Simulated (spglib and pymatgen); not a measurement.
Simulated powder pattern, Fe Kα, λ = 1.93735 Å (kinematic, ideal powder, no thermal factors, no anomalous dispersion; the 14 strongest lines at most, above 1 %, up to 2θ = 90°):

```tsv
2θ (°)	I/Imax (%)
24.19	11
37.80	30
39.19	6.7
46.26	13
46.59	100
49.54	52
58.95	3.1
63.18	5.1
64.92	3.3
70.11	16
72.68	17
74.00	2.6
84.25	9.6
84.96	6.8
```

Which structure gives this pattern?
A) ErBRh3, Pm-3m (No. 221), a = b = c = 4.1589 Å, α = β = γ = 90.00°
B) Er2GeRh3, R-3m, hexagonal axes (No. 166), a = b = 5.5434 Å, c = 11.7013 Å, α = β = 90.00°, γ = 120.00°
C) ErIn5Rh, P4/mmm (No. 123), a = b = 4.6238 Å, c = 7.3971 Å, α = β = γ = 90.00°

C, ErIn5Rh, P4/mmm (No. 123), a = b = 4.6238 Å, c = 7.3971 Å, α = β = γ = 90.00°

Other candidates: ErBRh3, DFT-relaxed, Materials Project mp-3769; Er2GeRh3, DFT-relaxed, Materials Project mp-1076961.

The structure is the DFT-relaxed one (GGA, GGA+U or r2SCAN) of Materials Project entry mp-1206255. (spglib and pymatgen; tolerance 0.01 Å.)
